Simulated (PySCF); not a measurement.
Gas-phase reaction: 3 SiH2 + Si(OH)4 ⇌ H3SiOH + 3 H2SiO

Method: PySCF energies plus ideal-gas RRHO corrections (1 bar). † marks an energy on the PBE0/def2-TZVP geometry and frequencies; other levels use their own. MP2 freezes the core. 6-31G* has spherical d functions here. All species are closed-shell singlets. B3LYP is the form with VWN-RPA correlation. H3SiOH, H2SiO: computed as isolated molecules; such fragments, hydroxides, amides, oligomers or adducts are transient or little studied in the gas. MP2 isn't extrapolated to the basis-set limit; its ΔH°(298 K) is -81.3 kJ in def2-SVP and -106.2 kJ in def2-TZVPP. The harmonic model lacks anharmonicity and excited electronic states, which grow with temperature; levels with a mode under 35 cm⁻¹ are left out. Internal rotation in Si(OH)4, H3SiOH is treated as a harmonic vibration of one conformer, which makes the entropy rough.

```json
[
 {"level": "B3LYP/6-31G*", "ΔE electronic, kJ": "-74", "ΔH°(298 K), kJ": "-75", "ΔS°(298 K), J/K": "11", "ΔG°(2000 K), kJ": "-67"},
 {"level": "HF/6-31G*", "ΔE electronic, kJ": "45", "ΔH°(298 K), kJ": "45", "ΔS°(298 K), J/K": "12", "ΔG°(2000 K), kJ": "60"},
 {"level": "HF/def2-TZVP†", "ΔE electronic, kJ": "34", "ΔH°(298 K), kJ": "29", "ΔS°(298 K), J/K": "11", "ΔG°(2000 K), kJ": "37"},
 {"level": "MP2/def2-SVP†", "ΔE electronic, kJ": "-76", "ΔH°(298 K), kJ": "-81", "ΔS°(298 K), J/K": "11", "ΔG°(2000 K), kJ": "-72"},
 {"level": "MP2/def2-TZVPP†", "ΔE electronic, kJ": "-101", "ΔH°(298 K), kJ": "-106", "ΔS°(298 K), J/K": "11", "ΔG°(2000 K), kJ": "-97"},
 {"level": "PBE/def2-TZVP†", "ΔE electronic, kJ": "-98", "ΔH°(298 K), kJ": "-103", "ΔS°(298 K), J/K": "11", "ΔG°(2000 K), kJ": "-94"},
 {"level": "PBE0/def2-QZVP†", "ΔE electronic, kJ": "-43", "ΔH°(298 K), kJ": "-48", "ΔS°(298 K), J/K": "11", "ΔG°(2000 K), kJ": "-39"},
 {"level": "PBE0/def2-TZVP", "ΔE electronic, kJ": "-48", "ΔH°(298 K), kJ": "-53", "ΔS°(298 K), J/K": "11", "ΔG°(2000 K), kJ": "-44"},
 {"level": "r2SCAN/def2-TZVP†", "ΔE electronic, kJ": "-100", "ΔH°(298 K), kJ": "-105", "ΔS°(298 K), J/K": "11", "ΔG°(2000 K), kJ": "-96"},
 {"level": "ωB97M-V/def2-TZVP†", "ΔE electronic, kJ": "-27", "ΔH°(298 K), kJ": "-32", "ΔS°(298 K), J/K": "11", "ΔG°(2000 K), kJ": "-23"}
]
```
ΔH° is lowest at MP2/def2-TZVPP† and highest at HF/6-31G*. No reference value is set beside these.
